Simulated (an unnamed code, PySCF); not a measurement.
Potential energy curve for SiH (cation, charge +1), singlet.

- NEVPT2 = SC NEVPT2 on CASSCF(4,5)/cc-pVDZ, frozen core run with the unnamed code
- RHF/3-21G = restricted Hartree-Fock/3-21G run with PySCF 2.14.0
- UKS-PBE = unnamed code with unrestricted PBE/cc-pVDZ
- UMP2 = MP2 on UHF/cc-pVDZ, frozen core run with the unnamed code
- UCCSDT(Q) = CCSDT(Q) on UHF/cc-pVDZ, frozen core in the unnamed code

Energies are in kcal/mol, each relative to the lowest point of its own curve near equilibrium.

```csv
R / Å,NEVPT2,RHF/3-21G,UKS-PBE,UMP2,UCCSDT(Q)
1.21,30.3,29.7,32.7,30.6,29.5
1.31,12.1,11.3,13.9,12.3,11.6
1.36,6.7,5.9,8.1,6.7,6.3
1.43,2.0,1.5,[?],2.0,1.8
1.47,0.7,0.4,1.2,0.6,[?]
1.52,0.0,0.0,0.1,0.0,0.0
1.57,[?],0.6,0.0,0.4,0.4
1.63,1.7,2.3,0.9,1.8,1.9
1.65,2.3,3.0,1.4,2.5,2.6
1.80,9.4,10.9,7.6,10.7,10.0
1.87,13.5,15.4,11.5,15.5,14.2
2.06,25.5,28.8,23.3,32.8,26.5
2.27,38.1,44.4,37.0,[?],39.3
2.51,50.0,62.0,51.5,59.9,51.1
2.72,57.5,76.4,60.7,63.6,—
3.06,64.9,[?],67.2,66.1,—
3.32,67.7,110.4,69.2,66.9,—
3.74,—,[?],70.7,67.5,—
4.14,—,139.0,71.5,67.6,—
4.60,—,148.2,72.0,67.8,—
5.44,—,157.1,72.0,67.8,—
6.02,—,160.2,71.6,67.8,—
```

**Question.** Some entries are withheld; supply them.

**Answer.** 
- 1.43, UKS-PBE: 2.9
- 1.47, UCCSDT(Q): 0.5
- 1.57, NEVPT2: 0.3
- 2.27, UMP2: 50.7
- 3.06, RHF/3-21G: 97.1
- 3.74, RHF/3-21G: 127.4

A dash means that the run gave no value there, or that the column was ended at a point which the program doubted or which failed a test of continuity chosen for this set; such a test can also cut sound points.

The restricted form behind RHF/3-21G keeps the bonding electrons paired and can't separate into open-shell fragments. The unrestricted solution behind UKS-PBE changes between 2.72 and 3.06 Å, which can leave a kink. The unrestricted determinant behind UKS-PBE is spin-contaminated at 2.72 to 6.02 Å (<S²> up to 1.0, against 0.00 for a pure singlet). The unrestricted determinant behind UMP2, UCCSDT(Q) is spin-contaminated at 1.21 to 1.57, 2.06 to 6.02 Å (<S²> up to 1.0, against 0.00 for a pure singlet).
